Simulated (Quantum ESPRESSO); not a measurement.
Input and output of a self-consistent single point for HfO2 (P4_2/nmc, 6 atoms in the cell) (Quantum ESPRESSO).

Computed with PBEsol, GBRV 1.5 ultrasoft (PBESOL) pseudopotentials (plane waves; Quantum ESPRESSO 7.5).

```xyz
6
Lattice="3.5335 0.0000 0.0000 0.0000 3.5335 0.0000 0.0000 0.0000 5.1362" Properties=species:S:1:pos:R:3 pbc="T T T"
Hf     1.7667     1.7667     2.5681
Hf     0.0000     0.0000     0.0000
O      0.0000     1.7667     3.5810
O      0.0000     1.7667     1.0129
O      1.7667     0.0000     4.1233
O      1.7667     0.0000     1.5552
```

Reference input (self-consistent single point, DFT, PBE, plane waves, GBRV 1.5 ultrasoft (PBE) pseudopotentials): ecutwfc = 40 Ry; ecutrho = 320 Ry; occupations = smearing; smearing = fermi-dirac; degauss = 0.000734986 Ry; potentials = {Hf: hf_pbe_v1.uspp.F.UPF, O: o_pbe_v1.2.uspp.F.UPF}; K_POINTS = automatic 8 8 5 0 0 0; conv_thr = 1e-10 Ry; mixing_beta = 0.3. This run's input differs from it in these lines:

```diff
@@ -22,4 +22,4 @@
 ATOMIC_SPECIES
-Hf   178.4900  hf_pbe_v1.uspp.F.UPF
-O     15.9990  o_pbe_v1.2.uspp.F.UPF
+Hf   178.4900  hf_pbesol_v1.uspp.F.UPF
+O     15.9990  o_pbesol_v1.2.uspp.F.UPF
 ATOMIC_POSITIONS crystal
```

The program printed (abridged):

```
     Self-consistent Calculation

     iteration #  1     ecut=    40.00 Ry     beta= 0.30

     negative rho (up, down):  2.344E-01 0.000E+00

     total energy              =    -447.08549948 Ry
     estimated scf accuracy    <       2.01999193 Ry

     iteration #  2     ecut=    40.00 Ry     beta= 0.30

     negative rho (up, down):  2.311E-01 0.000E+00

     total energy              =    -446.89450928 Ry
     estimated scf accuracy    <       0.56108586 Ry

     iteration #  3     ecut=    40.00 Ry     beta= 0.30

     negative rho (up, down):  2.328E-01 0.000E+00

     total energy              =    -446.95513616 Ry
     estimated scf accuracy    <       0.06682930 Ry

   [... 8 blocks of this kind left out ...]

     iteration # 12     ecut=    40.00 Ry     beta= 0.30

     negative rho (up, down):  2.353E-01 0.000E+00

     total energy              =    -446.96894600 Ry
     estimated scf accuracy    <          9.1E-09 Ry

     iteration # 13     ecut=    40.00 Ry     beta= 0.30

     negative rho (up, down):  2.353E-01 0.000E+00
     End of self-consistent calculation

     the Fermi energy is    15.8154 ev

!    total energy              =    -446.96894602 Ry
     estimated scf accuracy    <          9.5E-11 Ry
     smearing contrib. (-TS)   =       0.00000000 Ry
     internal energy E=F+TS    =    -446.96894602 Ry

     convergence has been achieved in  13 iterations

     negative rho (up, down):  2.353E-01 0.000E+00

     Forces acting on atoms (cartesian axes, Ry/au):

     atom    1 type  1   force =     0.00000000    0.00000000    0.00000000
     atom    2 type  1   force =     0.00000000    0.00000000    0.00000000
     atom    3 type  2   force =     0.00000000    0.00000000    0.00846964
     atom    4 type  2   force =     0.00000000    0.00000000    0.00846964
     atom    5 type  2   force =     0.00000000    0.00000000   -0.00846964
   [... lines left out ...]
     Total force =     0.016939     Total SCF correction =     0.000004
   [... lines left out ...]

     negative rho (up, down):  2.353E-01 0.000E+00
          total   stress  (Ry/bohr**3)                   (kbar)     P=       54.20
   0.00040404   0.00000000   0.00000000           59.44        0.00        0.00
   0.00000000   0.00040404   0.00000000            0.00       59.44        0.00
   0.00000000   0.00000000   0.00029716            0.00        0.00       43.71

   JOB DONE.
```

The run converged in 13 iterations. Against the reference run the pressure goes from 13.86 to 5.42 GPa, the largest force goes from 0.267 to 0.218 eV/Å and the gap on the mesh goes from 4.887 to 4.760 eV.

The starting cell comes from a database of computed structures (which also holds hypothetical and non-ambient phases and stackings), without a prior relaxation at this level. Its lattice was rescaled by a random factor within 2.5 % of one. Spin-orbit coupling is off. With a pressure of about 5 GPa the cell is away from its equilibrium volume at this level.

Cost on one core of a shared machine: roughly 50 s.
